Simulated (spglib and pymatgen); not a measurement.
Simulated powder pattern, Cu Kα1, λ = 1.54056 Å (kinematic, ideal powder, no thermal factors, no anomalous dispersion; the 14 strongest lines at most, above 1 %, up to 2θ = 90°):

```tsv
2θ (°)	I/Imax (%)
14.75	16
29.75	100
29.97	99
34.60	43
34.63	21
49.45	16
49.76	63
50.03	15
58.91	29
59.08	14
59.21	14
59.29	28
80.68	11
81.01	11
```

Q: Pick the candidate that matches the pattern.
(A) Gd2FeSbO7, Imma (No. 74), a = 7.2866 Å, b = 7.3666 Å, c = 10.3510 Å, α = β = γ = 90.00°
(B) Sr2FeSbO6, C2/m (No. 12), a = 9.8118 Å, b = 5.6678 Å, c = 5.7008 Å, α = γ = 90.00°, β = 125.50°
(C) Gd2InSbO7, Imma (No. 74), a = 7.3492 Å, b = 7.5201 Å, c = 10.4999 Å, α = β = γ = 90.00°
(D) Sm2FeSbO7, Imma (No. 74), a = 7.3664 Å, b = 7.4812 Å, c = 10.4606 Å, α = β = γ = 90.00°

A: A, Gd2FeSbO7, Imma (No. 74), a = 7.2866 Å, b = 7.3666 Å, c = 10.3510 Å, α = β = γ = 90.00°

Other candidates: Sr2FeSbO6, DFT-relaxed, Materials Project mp-1218824; Sm2FeSbO7, DFT-relaxed, Materials Project mp-1219197; Gd2InSbO7, DFT-relaxed, Materials Project mp-1225008.

Structure: Materials Project mp-1224759, relaxed with DFT. Worked out with spglib and pymatgen to 0.01 Å.
